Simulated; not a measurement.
A set of cells, compared by their volume per atom.

Cell A: HC2F (R-3m), 24 atoms in the cell; this is a structure built by hand that this text hasn't matched to a measured one, k-point mesh 6×6×6 on the run's own vectors.
```
CELL_PARAMETERS angstrom
      0.00000     0.00000     7.17600
     -6.38962    -3.68905    -2.39200
      6.38962    -3.68905    -2.39200
ATOMIC_POSITIONS crystal
  C  0.93691 0.81065 0.00000
  C  0.87374 0.81065 0.81065
  C  0.93691 0.00000 0.81065
  C  0.06309 0.18935 0.00000
  C  0.12626 0.18935 0.18935
  C  0.06309 0.00000 0.18935
  H  0.88756 0.66294 0.00000
  H  0.77538 0.66294 0.66294
  H  0.88756 0.00000 0.66294
  H  0.11244 0.33706 0.00000
  H  0.22462 0.33706 0.33706
  H  0.11244 0.00000 0.33706
  C  0.43704 0.81122 0.00000
  C  0.37418 0.81122 0.81122
  C  0.43704 0.00000 0.81122
  C  0.56296 0.18878 0.00000
  C  0.62582 0.18878 0.18878
  C  0.56296 0.00000 0.18878
  F  0.37659 0.62967 0.00000
  F  0.25308 0.62967 0.62967
  F  0.37659 0.00000 0.62967
  F  0.62341 0.37033 0.00000
  F  0.74692 0.37033 0.37033
  F  0.62341 0.00000 0.37033
```

Cell B: HC2F (P-31m), 24 atoms in the cell; this is a structure built by hand that this text hasn't matched to a measured one, k-point mesh 8×6×6 on the run's own vectors.
```
CELL_PARAMETERS angstrom
      0.00000     0.00000     4.32241
      8.31960     0.00000     0.00000
     -4.15980     7.20499     0.00000
ATOMIC_POSITIONS crystal
  C  0.06794 0.17118 0.00000
  C  0.93206 0.17118 0.17118
  C  0.06794 0.00000 0.17118
  C  0.93206 0.82882 0.00000
  C  0.06794 0.82882 0.82882
  C  0.93206 0.00000 0.82882
  C  0.42809 0.17064 0.00000
  C  0.57191 0.17064 0.17064
  C  0.42809 0.00000 0.17064
  C  0.57191 0.82936 0.00000
  C  0.42809 0.82936 0.82936
  C  0.57191 0.00000 0.82936
  H  0.00585 0.29827 0.00000
  H  0.99415 0.29827 0.29827
  H  0.00585 0.00000 0.29827
  H  0.99415 0.70173 0.00000
  H  0.00585 0.70173 0.70173
  H  0.99415 0.00000 0.70173
  F  0.51903 0.33190 0.00000
  F  0.48097 0.33190 0.33190
  F  0.51903 0.00000 0.33190
  F  0.48097 0.66810 0.00000
  F  0.51903 0.66810 0.66810
  F  0.48097 0.00000 0.66810
```

Plane-wave PAW calculations with the program, its default PAW set. Each column's cells are at rest at that level. No structure search was made; lower ones may exist. Larger cells are relaxed from a start prepared with the learned potential CHGNet, on a coarser mesh till forces fall under 0.03 eV/Å, which some starts already meet. The meshes named are those of the closing points.

Values (Å³):

```csv
cell,PBE+D3(BJ),r2SCAN+D4 (own geometry)
A,14.10,13.98
B,10.80,10.57
```

With PBE+D3(BJ) the value of A exceeds that of B by 3.3 Å³. With r2SCAN+D4 (own geometry) the value of A exceeds that of B by 3.41 Å³.
